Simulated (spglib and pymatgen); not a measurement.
## Er$_{2}$C(NO)$_{2}$ in P-3m1

Space group P-3m1 (No. 164); a = b = 3.6911 Å, c = 8.1600 Å, α = β = 90.00°, γ = 120.00°

```tsv
atom	site	symmetry	x	y	z
Er	2d	3m.	0.6667	0.3333	0.1763
C	1b	-3m.	0.0000	0.0000	0.5000
N	2c	3m.	0.0000	0.0000	0.3486
O	2d	3m.	0.3333	0.6667	0.1028
```

Generate every atomic position in the conventional cell.

7 atoms, in fractional coordinates:

```tsv
atom	x	y	z
Er	0.3333	0.6667	0.8237
Er	0.6667	0.3333	0.1763
C	0.0000	0.0000	0.5000
N	0.0000	0.0000	0.3486
N	0.0000	0.0000	0.6514
O	0.3333	0.6667	0.1028
O	0.6667	0.3333	0.8972
```

Coordinates from mp-6574 of the Materials Project (computed, not measured). Analysis: spglib and pymatgen, 0.01 Å.
